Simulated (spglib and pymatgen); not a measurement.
Film: EuHgPb, P6₃mc (No. 186), a = b = 5.0305 Å, c = 8.0123 Å, α = β = 90.00°, γ = 120.00°.

Substrate: ZnO, P6₃mc (No. 186), a = b = 3.2373 Å, c = 5.2221 Å, α = β = 90.00°, γ = 120.00°; face (001).

Question: Find a small coincidence cell for low-index faces of EuHgPb on ZnO (001), and its misfit.

Answer: One answer among several that fit: lattice matching after Zur and McGill, cells up to 250 Å², about 3 % in length and 1 % in angle, strain as put on the film; geometry alone, chemistry at the interface ignored.

| film face | film meshes | substrate meshes | area (Å²) | side 1 (Å) | side 2 (Å) | angle (°) | strain 1 (%) | strain 2 (%) |
|---|---|---|---|---|---|---|---|---|
| (001) | 3 | 7 | 63.5 | 8.57 | 8.57 | 60.0 | -1.7 | -1.7 |
| (100) | none | – | – | – | – | – | – | – |
| (110) | none | – | – | – | – | – | – | – |
| (101) | none | – | – | – | – | – | – | – |

ZnO: Coordinates from mp-2133 of the Materials Project (computed, not measured).

Structure: Materials Project mp-1018698, relaxed with DFT. Analysis: spglib and pymatgen, 0.01 Å.
